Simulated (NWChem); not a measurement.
# C$_{2}$H$_{10}$BN; SMILES of its parts B(C)C.N

```xyz
14

B     -0.1113    -0.4536     0.0000
H      0.0273    -1.6809     0.0000
C     -0.7729     0.1063    -1.3642
H     -0.8294     1.2116    -1.4013
H     -0.2579    -0.2271    -2.2844
H     -1.8113    -0.2548    -1.4506
C     -0.7729     0.1063     1.3642
H     -0.8294     1.2116     1.4013
H     -1.8113    -0.2548     1.4506
H     -0.2579    -0.2271     2.2844
N      1.4570     0.0852     0.0000
H      1.9563    -0.2448     0.8267
H      1.9563    -0.2448    -0.8267
H      1.4892     1.1069     0.0000
```
Atoms are numbered in this order, from 1.

Program: NWChem. Pople sets run with spherical d functions. Medium grid unless said otherwise, to which SCAN and Minnesota functionals are sensitive. The geometry was optimised at PBE0/def2-SVP. Not confirmed as a minimum by frequencies. Total energies of different functionals are on different scales.

```csv
level,energy (Ha),highest occupied level (eV),orbital gap (eV),dipole (D)
B3LYP/6-31G*,-161.8559,-6.77,7.66,5.01
PBE/6-31G*,-161.6025,-5.58,5.89,4.94
BLYP/6-31G*,-161.7335,?,?,4.95
SCAN/6-31G*,-161.7607,-5.96,6.90,5.01
PBE0/6-31G*,-161.6414,-6.99,8.29,5.02
r2SCAN/6-31G*,-161.7341,-5.93,6.91,5.01
MN15-L/6-31G*,-161.6595,-6.16,7.05,5.04
M06/6-31G*,-161.7182,-7.01,8.20,5.00
```

Task: Some entries are withheld; supply them.

Result: 
- BLYP/6-31G*, highest occupied level (eV): -5.48
- BLYP/6-31G*, orbital gap (eV): 5.73
